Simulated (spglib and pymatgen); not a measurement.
Space group C2/m (No. 12); a = 5.4766 Å, b = 9.4695 Å, c = 5.5331 Å, α = γ = 90.00°, β = 109.67°

```csv
atom,site,symmetry,x,y,z
Na,2a,2/m,0.0000,0.0000,0.0000
Na,2d,2/m,0.0000,0.5000,0.5000
Na,4h,2,0.5000,0.3405,0.5000
Ir,4g,2,0.0000,0.3331,0.0000
O,8j,1,0.2547,0.1843,0.2072
O,4i,m,0.2040,0.5000,0.2090
```

Expand the sites to the full conventional cell.

24 atoms, in fractional coordinates:

| atom | x | y | z |
|---|---|---|---|
| Na | 0.0000 | 0.0000 | 0.0000 |
| Na | 0.5000 | 0.5000 | 0.0000 |
| Na | 0.0000 | 0.5000 | 0.5000 |
| Na | 0.5000 | 0.0000 | 0.5000 |
| Na | 0.0000 | 0.1595 | 0.5000 |
| Na | 0.0000 | 0.8405 | 0.5000 |
| Na | 0.5000 | 0.3405 | 0.5000 |
| Na | 0.5000 | 0.6595 | 0.5000 |
| Ir | 0.0000 | 0.3331 | 0.0000 |
| Ir | 0.0000 | 0.6669 | 0.0000 |
| Ir | 0.5000 | 0.1669 | 0.0000 |
| Ir | 0.5000 | 0.8331 | 0.0000 |
| O | 0.2453 | 0.3157 | 0.7928 |
| O | 0.2453 | 0.6843 | 0.7928 |
| O | 0.2547 | 0.1843 | 0.2072 |
| O | 0.2547 | 0.8157 | 0.2072 |
| O | 0.7453 | 0.1843 | 0.7928 |
| O | 0.7453 | 0.8157 | 0.7928 |
| O | 0.7547 | 0.3157 | 0.2072 |
| O | 0.7547 | 0.6843 | 0.2072 |
| O | 0.2040 | 0.5000 | 0.2090 |
| O | 0.2960 | 0.0000 | 0.7910 |
| O | 0.7040 | 0.0000 | 0.2090 |
| O | 0.7960 | 0.5000 | 0.7910 |

The structure is the DFT-relaxed one (GGA, GGA+U or r2SCAN) of Materials Project entry mp-754844. By spglib and pymatgen, symprec 0.01 Å.
